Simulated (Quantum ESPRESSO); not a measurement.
**Band energies of ScAgSe$_{2}$ at -1 % biaxial strain**

```
CELL_PARAMETERS angstrom
      3.81782     0.00000     0.00000
     -1.90891     3.30633     0.00000
      0.00000     0.00000     6.51313
ATOMIC_POSITIONS crystal
  Sc 0.00000 0.00000 0.00000
  Se 0.33333 0.66667 0.23740
  Se 0.66667 0.33333 0.76260
  Ag 0.00000 0.00000 0.50000
```

PBEsol (pw.x of Quantum ESPRESSO, ONCV potentials, scalar-relativistic); path ΓMKΓALHA,LM,KH; energies in eV from the valence-band maximum.

```csv
k (1/Å),point,band 27,band 28,band 29,band 30,band 31,band 32,band 33,band 34
0.00,Γ,-1.75,-1.75,-1.24,-0.87,-0.87,1.47,1.47,1.73
0.59,,-3.69,-2.93,-2.02,-1.35,-0.88,0.92,2.15,2.22
0.95,M,-3.43,-3.11,-2.30,-1.85,-1.44,0.82,2.40,2.56
1.17,,-3.18,-3.09,-2.59,-1.81,-1.66,1.22,2.31,2.44
1.50,K,-3.20,-2.81,-2.81,-1.98,-1.98,1.50,2.38,2.38
1.72,,-3.24,-3.05,-2.56,-2.23,-1.42,1.58,2.22,2.32
2.27,,-2.93,-2.26,-1.70,-1.34,-0.36,1.53,1.56,1.89
2.60,Γ,-1.75,-1.75,-1.24,-0.87,-0.87,1.47,1.47,1.73
2.84,,-2.24,-2.17,-2.17,-0.38,-0.38,1.40,1.40,1.64
3.08,A,-3.19,-2.45,-2.45,0.00,0.00,1.31,1.31,1.40
3.40,,-3.41,-2.37,-1.84,-1.48,-0.57,1.11,1.90,1.97
3.92,,-3.30,-2.91,-2.74,-0.88,-0.72,0.38,2.15,2.37
4.03,L,-3.13,-3.09,-2.78,-0.87,-0.60,0.32,2.34,2.37
4.47,,-3.20,-3.18,-3.13,-1.40,-1.14,1.49,2.04,2.11
4.58,H,-3.20,-3.20,-3.17,-1.28,-1.28,1.72,1.97,1.97
4.94,,-3.44,-2.85,-2.52,-1.47,-1.39,1.41,1.52,2.47
5.40,,-3.55,-2.40,-1.85,-1.21,-0.60,1.39,1.54,2.06
5.67,A,-3.19,-2.45,-2.45,0.00,0.00,1.31,1.31,1.40
5.67,L,-3.13,-3.09,-2.78,-0.87,-0.60,0.32,2.34,2.37
5.77,,-3.23,-3.03,-2.75,-0.92,-0.74,0.40,2.36,2.38
6.16,M,-3.43,-3.11,-2.30,-1.85,-1.44,0.82,2.40,2.56
6.16,K,-3.20,-2.81,-2.81,-1.98,-1.98,1.50,2.38,2.38
6.64,H,-3.20,-3.20,-3.17,-1.28,-1.28,1.72,1.97,1.97
```

The PBEsol gap is indirect, 0.32 eV, from A to L; the smallest direct gap is 0.92 eV.

Spin-orbit splittings are left out.

Geometry strained from the cell relaxed with PBEsol, atoms relaxed again.

The structure is a Materials Project entry; no match was found in the copy of COD used, and its stability was not checked.
